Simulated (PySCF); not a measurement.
Si(H)2(OH)(OEt) (C2H8O2Si), SMILES [SiH2](OCC)O. Heavy atoms are numbered as in [SiH2:1]([OH:2])[O:3][CH2:4][CH3:5]. Hydrogens are named by the atom that carries them.

The structure is a stationary point at r2SCAN-D4/def2-SVP. The values are those of a single conformer.

Calculation: PBE/def2-TZVP run with PySCF.

ESP charges are fitted to the potential on shells at 1.4 to 2.0 van der Waals radii. Atomic charges (e), one atom of each kind:

```tsv
atom	IAO	ESP fit	Mulliken	meta-Löwdin	Löwdin
Si1 (SiH2)	1.13	0.51	0.41	1.00	0.02
O2 (OH)	-0.78	-0.63	-0.48	-0.73	-0.12
O3	-0.63	-0.42	-0.29	-0.59	0.09
C4 (CH2)	-0.05	0.40	-0.06	0.01	-0.37
C5 (CH3)	-0.43	-0.57	-0.31	-0.35	-0.32
H on Si1	-0.16	-0.06	-0.05	-0.12	-0.04
H on O2	0.36	0.43	0.31	0.35	0.17
H on C4	0.13	0.00	0.10	0.10	0.12
H on C5	0.15	0.13	0.11	0.12	0.13
```

Q: Give the Mayer and Wiberg (Löwdin basis) orders of the bonds. (An estimate is asked for; the answer gives what the named calculation found.)

A: 
```json
[
 {"bond": "Si1–O2", "Mayer": "1.25", "Wiberg": "1.71"},
 {"bond": "Si1–O3", "Mayer": "1.21", "Wiberg": "1.58"},
 {"bond": "O3–C4", "Mayer": "0.97", "Wiberg": "1.46"},
 {"bond": "C4–C5", "Mayer": "1.03", "Wiberg": "1.34"}
]
```
